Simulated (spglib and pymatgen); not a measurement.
## NiPPd: a form to analyse

```cif
data_Ni3P3Pd3
_chemical_formula_sum 'Ni3 P3 Pd3'
_space_group_name_H-M_alt 'P-62m'
_space_group_IT_number 189
_space_group_name_Hall 'P -6 -2'
_cell_length_a 6.03774
_cell_length_b 6.03774
_cell_length_c 3.62696
_cell_angle_alpha 90.000
_cell_angle_beta 90.000
_cell_angle_gamma 120.000
loop_
_atom_site_label
_atom_site_type_symbol
_atom_site_symmetry_multiplicity
_atom_site_Wyckoff_symbol
_atom_site_fract_x
_atom_site_fract_y
_atom_site_fract_z
_atom_site_occupancy
Ni1 Ni 3 f 0.25448 0.25448 0.00000 1
P1 P 2 c 0.33333 0.66667 0.00000 1
P2 P 1 b 0.00000 0.00000 0.50000 1
Pd1 Pd 3 g 0.59584 0.59584 0.50000 1
```

Problem. List the strongest reflections for Cu Kα radiation (λ = 1.54184 Å).

Solution. Simulated powder pattern, Cu Kα, λ = 1.54184 Å (kinematic, ideal powder, no thermal factors, no anomalous dispersion; the 30 strongest lines at most, above 1 %, up to 2θ = 90°):

| 2θ (°) | I/Imax (%) | hkl |
|---|---|---|
| 24.54 | 4.2 | (0001) |
| 29.59 | 17 | (1 1 -2 0) |
| 29.98 | 7.2 | (1 0 -1 1) |
| 34.30 | 7.7 | (2 0 -2 0) |
| 38.81 | 100 | (1 1 -2 1) |
| 42.63 | 53 | (2 0 -2 1) |
| 45.92 | 35 | (2 1 -3 0) |
| 50.31 | 20 | (0002) |
| 52.50 | 15 | (3 0 -3 0) |
| 52.75 | 5.3 | (2 1 -3 1) |
| 59.46 | 4.4 | (1 1 -2 2) |
| 61.43 | 1.2 | (2 2 -4 0) |
| 62.31 | 2.5 | (2 0 -2 2) |
| 64.23 | 10 | (3 1 -4 0) |
| 67.17 | 2.9 | (2 2 -4 1) |
| 69.85 | 18 | (3 1 -4 1) |
| 70.47 | 18 | (2 1 -3 2) |
| 75.68 | 9.7 | (3 0 -3 2) |
| 77.64 | 2.8 | (4 0 -4 1) |
| 79.98 | 2.0 | (3 2 -5 0) |
| 83.29 | 1.0 | (2 2 -4 2) |
| 85.20 | 15 | (3 2 -5 1) |
| 85.79 | 9.2 | (3 1 -4 2) |
| 86.77 | 8.9 | (1 1 -2 3) |
| 89.26 | 6.0 | (2 0 -2 3) |

Coordinates from mp-1087499 of the Materials Project (computed, not measured). Analysis: spglib and pymatgen, 0.01 Å.
